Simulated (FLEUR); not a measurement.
# A short convergence ladder for LiH (I4mm, 2 atoms in the cell)

```yaml
crystal:
  lattice:
    - [0.00000, 2.05020, 2.05020]
    - [2.05020, 0.00000, 2.05020]
    - [2.05020, 2.05020, 0.00000]
  atoms:
    - { symbol: Li, position: [0.01219, 0.01219, 0.98781] }
    - { symbol: H, position: [0.50000, 0.50000, 0.50000] }
```

Base method: PBE, all-electron FLAPW (FLEUR), scalar-relativistic valence.

Base settings: Kmax = 4 1/bohr; GmaxXC = 16 1/bohr; xcFunctional = pbe; jspins = 1; l_soc = F; mode = hist; fermiSmearingEnergy = 0.00183747 Htr; mesh (inpgen div1-3) = 6 6 6; inpgen gamma flag = true; Gmax = 16 1/bohr.

**The width of Fermi-Dirac smearing**

The mesh stays at the base's, so the ladder's end is converged at best in this setting alone.

Only quantities that move along the ladder and can be compared are tabulated.

| fermiSmearingEnergy | free energy less the last step's (meV/atom) | gap on the mesh (eV) |
|---|---|---|
| 0.0367493 Htr | -64.00 | 3.092 |
| 0.0183747 Htr | -2.60 | 3.038 |
| 0.00734986 Htr | 0.00 | 3.032 |
| 0.00367493 Htr | 0.00 | 3.032 |
| 0.00073499 Htr | 0.00 | 3.032 |

Widest fermiSmearingEnergy that holds the gap on the mesh within 0.02 eV of the last step, with all finer ones: 0.0183747 Htr; the step before is off by 0.060 eV.

Widest fermiSmearingEnergy that holds the free energy within 1 meV/atom of the last step, with all finer ones: 0.00734986 Htr; the step before is off by 2.6 meV/atom.

On the base run: the starting cell has typed, rounded lattice constants, without a prior relaxation at this level. Its lattice was rescaled by up to half a per cent. One atom was moved a little off its site on purpose. Values depend on the basis (sphere radii, cutoffs, local orbitals), which need not be converged.
